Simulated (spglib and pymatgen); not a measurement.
Rb₃PbCl₅ in Pnma

Space group Pnma (No. 62); a = 8.730 Å, b = 15.839 Å, c = 8.346 Å, α = 90.00°, β = 90.00°, γ = 90.00°

```
atom  site  symmetry       x       y       z
----  ----  --------  ------  ------  ------
Rb      8d         1  0.2377  0.5461  0.4672
Rb      4c       .m.  0.0804  0.7500  0.1366
Pb      4c       .m.  0.0669  0.2500  0.3578
Cl      8d         1  0.1092  0.1252  0.6281
Cl      8d         1  0.4519  0.1134  0.3234
Cl      4c       .m.  0.2761  0.2500  0.0222
```

Task: Expand the sites to the full conventional cell.

Result: 36 atoms, in fractional coordinates:

| atom | x | y | z |
|---|---|---|---|
| Rb | 0.2377 | 0.5461 | 0.4672 |
| Rb | 0.2377 | 0.9539 | 0.4672 |
| Rb | 0.2623 | 0.0461 | 0.9672 |
| Rb | 0.2623 | 0.4539 | 0.9672 |
| Rb | 0.7377 | 0.5461 | 0.0328 |
| Rb | 0.7377 | 0.9539 | 0.0328 |
| Rb | 0.7623 | 0.0461 | 0.5328 |
| Rb | 0.7623 | 0.4539 | 0.5328 |
| Rb | 0.0804 | 0.7500 | 0.1366 |
| Rb | 0.4196 | 0.2500 | 0.6366 |
| Rb | 0.5804 | 0.7500 | 0.3634 |
| Rb | 0.9196 | 0.2500 | 0.8634 |
| Pb | 0.0669 | 0.2500 | 0.3578 |
| Pb | 0.4331 | 0.7500 | 0.8578 |
| Pb | 0.5669 | 0.2500 | 0.1422 |
| Pb | 0.9331 | 0.7500 | 0.6422 |
| Cl | 0.1092 | 0.1252 | 0.6281 |
| Cl | 0.1092 | 0.3748 | 0.6281 |
| Cl | 0.3908 | 0.6252 | 0.1281 |
| Cl | 0.3908 | 0.8748 | 0.1281 |
| Cl | 0.6092 | 0.1252 | 0.8719 |
| Cl | 0.6092 | 0.3748 | 0.8719 |
| Cl | 0.8908 | 0.6252 | 0.3719 |
| Cl | 0.8908 | 0.8748 | 0.3719 |
| Cl | 0.0481 | 0.6134 | 0.8234 |
| Cl | 0.0481 | 0.8866 | 0.8234 |
| Cl | 0.4519 | 0.1134 | 0.3234 |
| Cl | 0.4519 | 0.3866 | 0.3234 |
| Cl | 0.5481 | 0.6134 | 0.6766 |
| Cl | 0.5481 | 0.8866 | 0.6766 |
| Cl | 0.9519 | 0.1134 | 0.1766 |
| Cl | 0.9519 | 0.3866 | 0.1766 |
| Cl | 0.2239 | 0.7500 | 0.5222 |
| Cl | 0.2761 | 0.2500 | 0.0222 |
| Cl | 0.7239 | 0.7500 | 0.9778 |
| Cl | 0.7761 | 0.2500 | 0.4778 |

Structure: Materials Project mp-29883, relaxed with DFT. (spglib and pymatgen; tolerance 0.01 Å.)
